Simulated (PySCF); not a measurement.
A series of substituents X on one scaffold: SiH2(OH)-X. Isolated molecules, 0 K electronic values unless said otherwise. One relaxed conformer stands for each flexible species; it need not be the lowest. Strings in code marks are SMILES.

The numbers are results of PySCF with PBE0-D4/def2-TZVP, not measurements. All candidates: neutral, multiplicity 1. Excitations are Tamm–Dancoff values on a coarser integration grid. The basis has no diffuse functions, so Rydberg states are missing or too high.

```
Quantity                Value
-------------------  --------
HOMO                 -7.95 eV
HOMO–LUMO gap         5.49 eV
S1 excitation (TDA)   3.94 eV
```

Question: Which member has these values?
A) `O[SiH2]Cl` (H–O–Si–Cl torsion 61°)
B) `NC(=O)[SiH2]O` (O–C–Si–O torsion 0°, C–Si–O–H torsion 0°)
C) `B[SiH2]O`
D) `O[SiH2]B(O)O`

Answer: C, `B[SiH2]O`. The others give `O[SiH2]B(O)O`: -8.05 eV, 7.92 eV, 6.64 eV; `NC(=O)[SiH2]O` (O–C–Si–O torsion 0°, C–Si–O–H torsion 0°): -7.43 eV, 7.09 eV, 5.06 eV; `O[SiH2]Cl` (H–O–Si–Cl torsion 61°): -8.88 eV, 9.06 eV, 7.62 eV
